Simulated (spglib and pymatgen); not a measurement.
Total pair distribution g(r) of the ideal crystal, all pairs weighted alike, broadened by a Gaussian of σ = 0.08 Å:

(r (Å), g(r)): (1.9, 0.00); (2.0, 0.09); (2.1, 1.04); (2.2, 3.08); (2.3, 2.28); (2.4, 0.41); (2.5, 0.02); (2.6, 0.00); (2.7, 0.00); (2.8, 0.14); (2.9, 0.97); (3.0, 1.84); (3.1, 1.29); (3.2, 0.92); (3.3, 1.12); (3.4, 1.52); (3.5, 1.93); (3.6, 1.70); (3.7, 1.90); (3.8, 1.72); (3.9, 1.01); (4.0, 1.05); (4.1, 1.43); (4.2, 0.87); (4.3, 0.39); (4.4, 0.38); (4.5, 0.40); (4.6, 0.69); (4.7, 0.81); (4.8, 0.84); (4.9, 0.95); (5.0, 0.72); (5.1, 0.59); (5.2, 0.56); (5.3, 0.86); (5.4, 1.18); (5.5, 1.28); (5.6, 1.23); (5.7, 1.60); (5.8, 1.82); (5.9, 1.52); (6.0, 0.94)

### Question
Which structure gives this pair distribution?
A) Pr6Fe13Si, I4/mcm (No. 140), a = b = 8.0418 Å, c = 23.2074 Å, α = β = γ = 90.00°
B) PrSiP3, Pna2₁ (No. 33), a = 5.8994 Å, b = 25.4981 Å, c = 5.7318 Å, α = β = γ = 90.00°
C) Si3P3Rh, P1 (No. 1), a = 4.8923 Å, b = 4.9113 Å, c = 5.5096 Å, α = 108.89°, β = 108.25°, γ = 94.97°
D) PrSiAs3, Pna2₁ (No. 33), a = 6.0232 Å, b = 26.6834 Å, c = 5.9528 Å, α = β = γ = 90.00°

### Answer
B, PrSiP3, Pna2₁ (No. 33), a = 5.8994 Å, b = 25.4981 Å, c = 5.7318 Å, α = β = γ = 90.00°

Other candidates: Pr6Fe13Si, DFT-relaxed, Materials Project mp-9537; PrSiAs3, DFT-relaxed, Materials Project mp-1202224; Si3P3Rh, DFT-relaxed, Materials Project mp-1219203.

Coordinates from mp-1200190 of the Materials Project (computed, not measured). By spglib and pymatgen, symprec 0.01 Å.
